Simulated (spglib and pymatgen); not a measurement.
Space group P2/m (No. 10); a = 6.1100 Å, b = 3.5989 Å, c = 6.5549 Å, α = γ = 90.00°, β = 91.53°

```csv
atom,site,symmetry,x,y,z
Hf,1b,2/m,0.0000,0.5000,0.0000
Cr,1d,2/m,0.5000,0.0000,0.0000
Ag,1g,2/m,0.5000,0.0000,0.5000
S,2m,m,0.1799,0.0000,0.2184
S,2n,m,0.6588,0.5000,0.2108
```

Q: Generate every atomic position in the conventional cell.

A: 7 atoms, in fractional coordinates:

| atom | x | y | z |
|---|---|---|---|
| Hf | 0.0000 | 0.5000 | 0.0000 |
| Cr | 0.5000 | 0.0000 | 0.0000 |
| Ag | 0.5000 | 0.0000 | 0.5000 |
| S | 0.1799 | 0.0000 | 0.2184 |
| S | 0.8201 | 0.0000 | 0.7816 |
| S | 0.3412 | 0.5000 | 0.7892 |
| S | 0.6588 | 0.5000 | 0.2108 |

Coordinates from mp-1239262 of the Materials Project (computed, not measured). Worked out with spglib and pymatgen to 0.01 Å.
